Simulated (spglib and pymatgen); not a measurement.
# Rb$_{2}$TlVF$_{6}$ in Fm-3m

Space group Fm-3m (No. 225); a = b = c = 9.2527 Å, α = β = γ = 90.00°

```json
[
 {"atom": "Rb", "site": "8c", "symmetry": "-43m", "x": "0.2500", "y": "0.2500", "z": "0.2500"},
 {"atom": "V", "site": "4a", "symmetry": "m-3m", "x": "0.0000", "y": "0.0000", "z": "0.0000"},
 {"atom": "Tl", "site": "4b", "symmetry": "m-3m", "x": "0.5000", "y": "0.5000", "z": "0.5000"},
 {"atom": "F", "site": "24e", "symmetry": "4m.m", "x": "0.0000", "y": "0.0000", "z": "0.2122"}
]
```

### Question
What layers does a cut along (211) meet, and what is the surface unit cell?

### Answer
Surface mesh 6.543 Å × 16.026 Å, angle 90.0°, area 104.85 Å². The stacking repeats (up to a lateral shift) every 1.889 Å. Layers (atoms within 0.1 Å grouped), per mesh:

| layer | height (Å) | atoms | gap to next (Å) |
|---|---|---|---|
| 1 | 0.00 | F2 | 0.29 |
| 2 | 0.29 | F2 | 0.52 |
| 3 | 0.80 | F | 0.29 |
| 4 | 1.09 | Rb2 Tl V | 0.29 |
| 5 | 1.37 | F | 0.52 |

The structure is the DFT-relaxed one (GGA, GGA+U or r2SCAN) of Materials Project entry mp-1113849. Worked out with spglib and pymatgen to 0.01 Å.
